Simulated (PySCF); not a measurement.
Gas-phase reaction: 3 AlF2 + 2 CF4 = 3 AlF3 + C2F5

Method: PySCF energies plus ideal-gas RRHO corrections (1 bar). † marks an energy on the PBE0/def2-TZVP geometry and frequencies; other levels use their own. MP2 freezes the core. 6-31G* has spherical d functions here. Open shells (unrestricted): AlF2 (multiplicity 2), C2F5 (multiplicity 2); the rest are closed-shell singlets. B3LYP is the form with VWN-RPA correlation. C2F5: computed as isolated molecules; such fragments, hydroxides, amides, oligomers or adducts are transient or little studied in the gas. MP2 isn't extrapolated to the basis-set limit; its ΔH°(298 K) is -685.2 kJ in def2-SVP and -736.3 kJ in def2-TZVPP. The harmonic model lacks anharmonicity and excited electronic states, which grow with temperature; levels with a mode under 35 cm⁻¹ are left out. Internal rotation in C2F5 is treated as a harmonic vibration of one conformer, which makes the entropy rough.

| level | ΔE electronic, kJ | ΔH°(298 K), kJ | ΔS°(298 K), J/K | ΔG°(2000 K), kJ |
|---|---|---|---|---|
| B3LYP/6-31G* | -663 | -660 | -145 | -409 |
| B3LYP/def2-TZVP† | -712 | -710 | -146 | -457 |
| HF/6-31G* | -622 | -622 | -147 | -368 |
| HF/def2-TZVP† | -648 | -646 | -146 | -393 |
| MP2/def2-SVP† | -688 | -685 | -146 | -432 |
| PBE/def2-SVP | -603 | -600 | -143 | -352 |
| PBE0/def2-TZVP | -671 | -669 | -146 | -416 |
| LDA/def2-TZVP† | -651 | -648 | -146 | -395 |
| ωB97X-V/def2-TZVP† | -726 | -724 | -146 | -471 |
ΔH° is lowest at ωB97X-V/def2-TZVP† and highest at PBE/def2-SVP. No reference value is set beside these.
